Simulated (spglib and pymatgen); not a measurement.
An unreduced description of a crystal follows.

```yaml
crystal:
  lattice:
    - [0.88066, -8.38977, -0.40504]
    - [0.44230, 3.59034, 10.16535]
    - [-5.59414, -0.62180, -4.16751]
  atoms:
    - { symbol: F, position: [0.23106, 0.39245, 0.92236] }
    - { symbol: F, position: [0.94996, 0.43335, 0.69206] }
    - { symbol: F, position: [0.14556, 0.04495, 0.66036] }
    - { symbol: F, position: [0.41016, 0.30875, 0.11296] }
    - { symbol: F, position: [0.13836, 0.72535, 0.02646] }
    - { symbol: F, position: [0.19016, 0.67355, 0.47466] }
    - { symbol: F, position: [0.31476, 0.21335, 0.46896] }
    - { symbol: F, position: [0.67816, 0.84995, 0.60556] }
    - { symbol: F, position: [0.57856, 0.47795, 0.92236] }
    - { symbol: F, position: [0.89816, 0.48515, 0.24386] }
    - { symbol: F, position: [0.94276, 0.11375, 0.05816] }
    - { symbol: F, position: [0.85726, 0.76625, 0.79616] }
    - { symbol: F, position: [0.50976, 0.68075, 0.79616] }
    - { symbol: F, position: [0.77356, 0.94535, 0.24956] }
    - { symbol: H, position: [0.04416, 0.57935, 0.35926] }
    - { symbol: H, position: [0.04416, 0.57935, 0.85926] }
    - { symbol: K, position: [0.41126, 0.75345, 0.24776] }
    - { symbol: K, position: [0.67706, 0.40525, 0.47076] }
    - { symbol: K, position: [0.88476, 0.73875, 0.26866] }
    - { symbol: K, position: [0.20356, 0.41995, 0.44986] }
    - { symbol: K, position: [0.21826, 0.94645, 0.94076] }
    - { symbol: K, position: [0.87006, 0.21225, 0.77776] }
    - { symbol: Nb, position: [0.37836, 0.24515, 0.77506] }
    - { symbol: Nb, position: [0.70996, 0.91355, 0.94346] }
    - { symbol: O, position: [0.50296, 0.12055, 0.65046] }
    - { symbol: O, position: [0.58536, 0.03815, 0.06806] }
```

### Question
Reduce this cell to its standard setting and name the space group.

### Answer
Monoclinic, point group 2/m, Pearson symbol mS52; the primitive cell holds 26 atoms. Sites, in one of the equivalent choices of origin:

Space group C2/c (No. 15); a = 8.8832 Å, b = 14.3666 Å, c = 7.0035 Å, α = 90.00°, β = 93.65°, γ = 90.00°

| atom | site | symmetry | x | y | z |
|---|---|---|---|---|---|
| K | 4e | 2 | 0.0000 | 0.6594 | 0.2500 |
| K | 8f | 1 | 0.2706 | 0.4035 | 0.2856 |
| Nb | 4e | 2 | 0.0000 | 0.1658 | 0.2500 |
| H | 4b | -1 | 0.0000 | 0.5000 | 0.0000 |
| O | 4e | 2 | 0.0000 | 0.0412 | 0.2500 |
| F | 4e | 2 | 0.0000 | 0.3131 | 0.2500 |
| F | 8f | 1 | 0.2165 | 0.1821 | 0.3355 |
| F | 8f | 1 | 0.4523 | 0.3183 | 0.0243 |
| F | 8f | 1 | 0.3799 | 0.0259 | 0.0212 |

Structure: Materials Project mp-696651, relaxed with DFT. Analysis: spglib and pymatgen, 0.01 Å.
